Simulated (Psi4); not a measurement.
C₃H₁₂BN, charge +1, doublet, at a GFN2-xTB geometry (a state made from the parent by changing its charge; the spin is typed, not shown lowest); MP3/STO-3G in Psi4.

Psi4 was given this input:
```
memory 2 GB

molecule mol {
1 2
  B     0.700046    0.994396    1.023372
  H     1.867004    1.183488    0.766356
  H     0.552262    2.151384    0.701885
  H     0.469515    0.719895    2.139140
  C     0.314661    0.355197   -1.387441
  N     0.011229    0.016345    0.014878
  C    -1.450516    0.072086    0.209290
  C     0.476756   -1.358569    0.279683
  H    -0.176833   -0.344112   -2.064374
  H     1.387108    0.308398   -1.567260
  H    -0.034168    1.359378   -1.621105
  H    -1.707343   -0.207634    1.228763
  H    -1.950147   -0.613205   -0.476621
  H    -1.819622    1.079020    0.022969
  H    -0.001033   -2.058848   -0.406697
  H     1.555176   -1.425725    0.147731
  H     0.233843   -1.650718    1.299016
}

set basis sto-3g
set reference uhf

energy('mp3')
print_variables()
```

The log (banner, timings and long lists left out):

```
    Information: MP3 default algorithm changed to DF in August 2020. Use `set mp_type conv` for previous behavior.
    For method 'MP3', SCF Algorithm Type (re)set to DISK_DF.

   => Loading Basis Set <=

    Name: STO-3G
    Role: ORBITAL
    Keyword: BASIS

         ---------------------------------------------------------
                                   SCF
               by Justin Turney, Rob Parrish, Andy Simmonett
                          and Daniel G. A. Smith
                              UHF Reference
         ---------------------------------------------------------

  ==> Geometry <==

    Molecular point group: c1
    Full point group: C1

    Geometry (in Angstrom), charge = 1, multiplicity = 2:

       Center              X                  Y                   Z               Mass
    ------------   -----------------  -----------------  -----------------  -----------------
         B            0.695480386089     0.987470448432     1.011547184173    11.009305360000
         H            1.862438386089     1.176562448432     0.754531184173     1.007825032230
         H            0.547696386089     2.144458448432     0.690060184173     1.007825032230
         H            0.464949386089     0.712969448432     2.127315184173     1.007825032230
         C            0.310095386089     0.348271448432    -1.399265815827    12.000000000000
         N            0.006663386089     0.009419448432     0.003053184173    14.003074004430
         C           -1.455081613911     0.065160448432     0.197465184173    12.000000000000
         C            0.472190386089    -1.365494551568     0.267858184173    12.000000000000
         H           -0.181398613911    -0.351037551568    -2.076198815827     1.007825032230
         H            1.382542386089     0.301472448432    -1.579084815827     1.007825032230
         H           -0.038733613911     1.352452448432    -1.632929815827     1.007825032230
         H           -1.711908613911    -0.214559551568     1.216938184173     1.007825032230
         H           -1.954712613911    -0.620130551568    -0.488445815827     1.007825032230
         H           -1.824187613911     1.072094448432     0.011144184173     1.007825032230
         H           -0.005598613911    -2.065773551568    -0.418521815827     1.007825032230
         H            1.550610386089    -1.432650551568     0.135906184173     1.007825032230
[...]
  @DF-UHF Final Energy:  -197.05689392275309
    Total Energy =                       -197.0568939227530905
  DIE_IF_NOT_CONVERGED          => (empty)
[...]
 ==============================================================================
 ==============================================================================

	MO spaces...

	 FC   AOCC   BOCC  AVIR   BVIR   FV
	------------------------------------------
	  0    21    20    16     17     0

	Number of basis functions in the DF-CC basis: 408

	Total memory requirement for DF+CC int:      6.66 MB

	Computing DF-MP2 energy ...
	=======================================================================
	Nuclear Repulsion Energy (a.u.)    :   203.32478815891977
	DF-HF Energy (a.u.)                :  -197.05689392275309
	REF Energy (a.u.)                  :  -197.05689392275309
	Alpha-Alpha Contribution (a.u.)    :    -0.01459720650191
	Alpha-Beta Contribution (a.u.)     :    -0.22608707243496
	Beta-Beta Contribution (a.u.)      :    -0.01486601415030
	Scaled_SS Correlation Energy (a.u.):    -0.00982107355074
	Scaled_OS Correlation Energy (a.u.):    -0.27130448692195
	DF-SCS-MP2 Total Energy (a.u.)     :  -197.33801948322576
	DF-SOS-MP2 Total Energy (a.u.)     :  -197.35080711691853
	DF-SCS(N)-MP2 Total Energy (a.u.)  :  -197.10874919110097
	DF-MP2 Correlation Energy (a.u.)   :    -0.25555029308716
	DF-MP2 Total Energy (a.u.)         :  -197.31244421584026
	=======================================================================

	=======================================================================
	================ MP3 FINAL RESULTS ====================================
	=======================================================================
	Nuclear Repulsion Energy (a.u.)    :   203.32478815891977
	SCF Energy (a.u.)                  :  -197.05689392275309
	REF Energy (a.u.)                  :  -197.05689392275309
	Alpha-Alpha Contribution (a.u.)    :    -0.01404313891672
	Alpha-Beta Contribution (a.u.)     :    -0.28209067797480
	Beta-Beta Contribution (a.u.)      :    -0.01435144438935
	3rd Order Energy (a.u.)            :    -0.05493496819369
	DF-MP2.5 Correlation Energy (a.u.) :    -0.28301777718401
	DF-MP2.5 Total Energy (a.u.)       :  -197.33991169993709
	DF-MP3 Correlation Energy (a.u.)   :    -0.31048526128087
	DF-MP3 Total Energy (a.u.)         :  -197.36737918403395
	=======================================================================

  Variable Map:
  ----------------------------------------------------------------------------
[...]
  Array Variable Map:
  ----------------------------------------------------------------------------
[...]
[...]
```
